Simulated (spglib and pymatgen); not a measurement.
**NiAgF₃: one structure**

```cif
data_Ag4F12Ni4
_chemical_formula_sum 'Ni4 Ag4 F12'
_space_group_name_H-M_alt 'Cmcm'
_space_group_IT_number 63
_space_group_name_Hall '-C 2c 2'
_cell_length_a 3.04886
_cell_length_b 10.92898
_cell_length_c 7.63391
_cell_angle_alpha 90.000
_cell_angle_beta 90.000
_cell_angle_gamma 90.000
loop_
_atom_site_label
_atom_site_type_symbol
_atom_site_symmetry_multiplicity
_atom_site_Wyckoff_symbol
_atom_site_fract_x
_atom_site_fract_y
_atom_site_fract_z
_atom_site_occupancy
Ni1 Ni 4 a 0.00000 0.00000 0.00000 1
Ag1 Ag 4 c 0.00000 0.25450 0.25000 1
F1 F 8 f 0.00000 0.62029 0.04798 1
F2 F 4 c 0.00000 0.06071 0.75000 1
```

### Question
Which lines does a powder of this crystal give with neutron radiation (λ = 1.5401 Å)?

### Answer
Simulated powder pattern, neutron, λ = 1.5401 Å (kinematic, ideal powder, no thermal factors, coherent scattering alone; the 30 strongest lines at most, above 1 %, up to 2θ = 90°):

| 2θ (°) | d (Å) | I/Imax (%) | hkl |
|---|---|---|---|
| 16.20 | 5.464 | 51 | (020) |
| 23.28 | 3.817 | 19 | (002) |
| 28.49 | 3.129 | 65 | (022) |
| 30.40 | 2.937 | 18 | (110) |
| 38.46 | 2.338 | 97 | (130) |
| 39.00 | 2.307 | 39 | (023) |
| 40.30 | 2.236 | 80 | (131) |
| 45.44 | 1.994 | 63 | (132) |
| 47.21 | 1.923 | 32 | (113) |
| 47.59 | 1.908 | 54 | (004) |
| 51.38 | 1.776 | 39 | (150) |
| 55.86 | 1.644 | 41 | (062) |
| 57.13 | 1.611 | 100 | (152) |
| 57.53 | 1.600 | 36 | (114) |
| 58.97 | 1.565 | 18 | (044) |
| 60.68 | 1.524 | 60 | (200) |
| 62.78 | 1.478 | 51 | (134) |
| 68.37 | 1.370 | 29 | (222) |
| 68.62 | 1.366 | 21 | (080) |
| 72.27 | 1.306 | 14 | (172) |
| 72.63 | 1.300 | 20 | (154) |
| 73.55 | 1.286 | 31 | (082) |
| 74.08 | 1.278 | 64 | (135) |
| 74.53 | 1.272 | 28 | (223) |
| 78.30 | 1.220 | 39 | (173) |
| 80.56 | 1.191 | 50 | (204) |
| 82.31 | 1.170 | 20 | (065) |
| 87.09 | 1.118 | 46 | (262) |
| 87.77 | 1.111 | 14 | (084) |
| 89.70 | 1.092 | 21 | (244) |

The structure is the DFT-relaxed one (GGA, GGA+U or r2SCAN) of Materials Project entry mp-998429. Worked out with spglib and pymatgen to 0.01 Å.
